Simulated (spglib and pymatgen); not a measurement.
## Tm$_{5}$P$_{12}$Ir$_{19}$: one structure

```cif
data_Ir19P12Tm5
_chemical_formula_sum 'Tm5 P12 Ir19'
_space_group_name_H-M_alt 'P-62m'
_space_group_IT_number 189
_space_group_name_Hall 'P -6 -2'
_cell_length_a 12.62242
_cell_length_b 12.62242
_cell_length_c 3.94138
_cell_angle_alpha 90.000
_cell_angle_beta 90.000
_cell_angle_gamma 120.000
loop_
_atom_site_label
_atom_site_type_symbol
_atom_site_symmetry_multiplicity
_atom_site_Wyckoff_symbol
_atom_site_fract_x
_atom_site_fract_y
_atom_site_fract_z
_atom_site_occupancy
Tm1 Tm 2 c 0.33333 0.66667 0.00000 1
Tm2 Tm 3 g 0.18200 0.18200 0.50000 1
P1 P 6 k 0.17060 0.48290 0.50000 1
P2 P 3 f 0.00000 0.64510 0.00000 1
P3 P 3 f 0.00000 0.17750 0.00000 1
Ir1 Ir 6 j 0.18060 0.37380 0.00000 1
Ir2 Ir 6 k 0.13480 0.64010 0.50000 1
Ir3 Ir 3 f 0.00000 0.46580 0.00000 1
Ir4 Ir 3 g 0.71580 0.71580 0.50000 1
Ir5 Ir 1 a 0.00000 0.00000 0.00000 1
```

Problem. Compute the powder pattern for Co Kα radiation (λ = 1.79026 Å).

Solution. Simulated powder pattern, Co Kα, λ = 1.79026 Å (kinematic, ideal powder, no thermal factors, no anomalous dispersion; the 30 strongest lines at most, above 1 %, up to 2θ = 90°):

```tsv
2θ (°)	d (Å)	I/Imax (%)	hkl
16.31	6.311	2.5	(1 1 -2 0)
25.02	4.132	2.1	(2 1 -3 0)
32.96	3.156	21	(2 2 -4 0)
36.59	2.852	9.6	(2 1 -3 1)
41.82	2.508	4.8	(3 2 -5 0)
42.62	2.463	100	(2 2 -4 1)
43.74	2.403	14	(3 1 -4 1)
44.08	2.385	5.1	(4 1 -5 0)
48.34	2.186	2.6	(5 0 -5 0)
50.36	2.104	2.9	(3 3 -6 0)
52.03	2.041	5.1	(4 1 -5 1)
54.03	1.971	18	(0002)
54.25	1.963	7.8	(5 1 -6 0)
55.84	1.912	7.0	(5 0 -5 1)
58.85	1.822	16	(6 0 -6 0)
59.75	1.797	5.9	(4 3 -7 0)
64.76	1.672	6.8	(2 2 -4 2)
66.38	1.635	2.2	(4 3 -7 1)
68.05	1.600	1.8	(5 2 -7 1)
69.95	1.562	2.1	(5 3 -8 0)+(7 0 -7 0)
70.58	1.550	2.2	(3 2 -5 2)
71.33	1.535	2.0	(6 1 -7 1)
72.20	1.519	2.5	(4 1 -5 2)
75.34	1.465	6.1	(4 4 -8 1)
80.12	1.391	5.4	(5 1 -6 2)
81.08	1.377	2.3	(6 3 -9 0)
82.39	1.359	6.2	(7 1 -8 1)
84.00	1.338	13	(6 0 -6 2)
84.77	1.328	4.9	(4 3 -7 2)
87.02	1.300	2.2	(6 3 -9 1)
```

The structure is the DFT-relaxed one (GGA, GGA+U or r2SCAN) of Materials Project entry mp-1216942. Worked out with spglib and pymatgen to 0.01 Å.
